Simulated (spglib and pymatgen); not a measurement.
Ta2Pt3S8 in Pbam

Space group Pbam (No. 55); a = 10.577 Å, b = 14.641 Å, c = 3.463 Å, α = β = γ = 90.00°

| atom | site | symmetry | x | y | z |
|---|---|---|---|---|---|
| Ta | 4h | ..m | 0.2009 | 0.1228 | 0.5000 |
| Pt | 4g | ..m | 0.3614 | 0.2237 | 0.0000 |
| Pt | 2a | ..2/m | 0.0000 | 0.0000 | 0.0000 |
| S | 4h | ..m | 0.4326 | 0.1269 | 0.5000 |
| S | 4g | ..m | 0.2214 | 0.0006 | 0.0000 |
| S | 4g | ..m | 0.0337 | 0.1571 | 0.0000 |
| S | 4h | ..m | 0.2388 | 0.2880 | 0.5000 |

Task: Decompose the zone-centre vibrations into irreducible representations and say which are IR or Raman active.

Result: Point group mmm, 26 atoms in the primitive cell, 78 modes. Γ = 12Ag + 12B1g + 6B2g + 6B3g + 7Au + 7B1u + 14B2u + 14B3u. Acoustic: B1u + B2u + B3u. IR active: 6B1u + 13B2u + 13B3u. Raman active: 12Ag + 12B1g + 6B2g + 6B3g. Silent: 7Au. (Labels as in phonopy's character tables, standard setting.)

Structure: Materials Project mp-560046, relaxed with DFT. Analysis: spglib and pymatgen, 0.01 Å.
